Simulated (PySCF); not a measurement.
Gas-phase reaction: CdCl2 ⇌ Cd + 2 Cl

Computed with PySCF and rigid-rotor harmonic-oscillator thermochemistry at 1 bar. † marks an energy on the PBE0/def2-TZVP geometry and frequencies; other levels use their own. Open shells (unrestricted): Cl (multiplicity 2); the rest are closed-shell singlets. Spin-orbit splitting is ignored; it lowers the true energy and changes the entropy of Cl. Cd: scalar-relativistic def2 core potential, no spin-orbit coupling.

```csv
level,"ΔH°(298 K), kJ"
PBE/def2-TZVP†,…
PBE0/def2-TZVP,…
r2SCAN/def2-TZVP†,572
LDA/def2-TZVP†,651
ωB97M-V/def2-TZVP†,…
ωB97X-V/def2-TZVP†,579
```

Some entries are withheld; supply them.


- PBE/def2-TZVP†, ΔH°(298 K), kJ: 552
- PBE0/def2-TZVP, ΔH°(298 K), kJ: 556
- ωB97M-V/def2-TZVP†, ΔH°(298 K), kJ: 576
